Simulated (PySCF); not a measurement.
Mo(NH)(F)2(Cl)2 (Cl2F2HMoN), SMILES [NH]=[Mo]([F])([F])([Cl])[Cl], multiplicity 1.

Geometry optimised at PBE0-D3(BJ)/def2-SVP. The multiplicity is an assumed one; no other spin state was optimised. The structure was generated by enumeration; whether it is a known compound was not checked. The def2 effective core potentials stand for the cores of Mo; spin–orbit coupling is left out.

The numbers are results of PBE0-D3(BJ)/def2-SVP (PySCF), not measurements.

Frequencies are harmonic and unscaled.

Computed harmonic wavenumbers and intensities:
```tsv
mode	ν (cm⁻¹)	IR (km/mol)	moving atoms (share of kinetic energy)
1	80	0.0	Cl 61 %, F 33 %
2	161	1.5	Cl 61 %, Mo 21 %, F 18 %
3	214	44.2	F 58 %, N 24 %, Cl 9 %
4	232	4.9	F 52 %, Mo 29 %, Cl 12 %
5	240	0.0	N 34 %, F 23 %, H 18 %, Cl 14 %, Mo 12 %
6	273	0.0	F 74 %, Cl 26 %
7	284	14.9	N 39 %, H 30 %, F 25 %
8	351	5.6	Cl 93 %
9	408	132.7	Cl 59 %, Mo 38 %
10	484	107.0	H 65 %, N 31 %
11	585	178.3	H 73 %, N 25 %
12	661	13.4	F 95 %
13	717	243.8	F 72 %, Mo 28 %
14	1121	75.7	N 78 %, Mo 15 %
15	3642	430.2	H 92 %
```
